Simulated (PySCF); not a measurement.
C4H6N2. Atoms are numbered in the order given.

```xyz
12

C      1.9052    -1.0732    -0.3568
N      1.1325     0.0944    -0.0350
C     -0.1352    -0.0048     0.0062
C     -0.9510    -1.2428    -0.2511
C     -0.8731     1.2005     0.3346
N     -1.5026     2.1381     0.5927
H      1.7340    -1.8924     0.3655
H      2.9755    -0.8279    -0.3484
H      1.6514    -1.4710    -1.3565
H     -2.0258    -1.0541    -0.1441
H     -0.7584    -1.6188    -1.2688
H     -0.6610    -2.0410     0.4510
```

The structure is a stationary point at PBE0-D3(BJ)/def2-SVP. The geometry has at least one imaginary mode, so it is a saddle point at that level. The structure was generated by enumeration; whether it is a known compound was not checked.

These are ωB97X/def2-TZVP run with PySCF values and carry that method's errors.

Computed frontier levels, gap, dipole moment and polarisability:
```
Property                                                                                                       Result
---------------------------------------------------------------------------------------------  ----------------------
highest occupied level                                                                                      -10.52 eV
lowest empty level                                                                                            0.37 eV
orbital gap                                                                                                  10.88 eV
dipole moment                                                                                                  5.13 D
quadrupole, principal values (traceless, Buckingham form, about the centre of nuclear charge)   -7.99, 3.85, 4.14 D·Å
mean static polarisability                                                                       59.3 bohr³ (8.79 Å³)
polarisability, principal values                                                               41.6, 54.1, 82.1 bohr³
```
